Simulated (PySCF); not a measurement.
Gas-phase reaction: 3 CuCl + CF₄ ⇌ 3 CuF + CCl₃F

Computed with PySCF (xtb for GFN2) and rigid-rotor harmonic-oscillator thermochemistry at 1 bar. Table values come from the NASA 1993 polynomials. † marks an energy on the PBE0/def2-TZVP geometry and frequencies; other levels use their own. All species are closed-shell singlets. B3LYP is the form with VWN-RPA correlation. Cu: all electrons, no relativistic terms. For this reaction the table lies outside the span of B3LYP, CCSD(T), M06-2X, MP2, PBE0, r2SCAN, ωB97M-V, ωB97X-V in their largest bases here; which side is off was not settled. The harmonic model lacks anharmonicity and excited electronic states, which grow with temperature; levels with a mode under 35 cm⁻¹ are left out. The table's entry may be an old estimate for CuCl, CuF, CCl₃F (not checked at source).

| level | ΔH°(298 K), kJ | minus table | ΔG°(1200 K), kJ |
|---|---|---|---|
| table | 337.3 | - | 310.7 |
| B3LYP/def2-TZVP† | 400.5 | 63.2 | 374.8 |
| GFN2-xTB | 24.3 | -313.0 | -1.7 |
| HF/def2-TZVP† | 522.5 | 185.2 | 496.7 |
| PBE/def2-SVP | 437.3 | 100.0 | 411.3 |
| PBE/def2-TZVP† | 371.1 | 33.8 | 345.3 |
| PBE0/def2-QZVP† | 413.4 | 76.1 | 387.7 |
| PBE0/def2-SVP† | 500.8 | 163.5 | 475.0 |
| PBE0/def2-TZVP | 428.3 | 91.0 | 402.6 |
| ωB97M-V/def2-TZVP† | 410.2 | 72.9 | 384.5 |
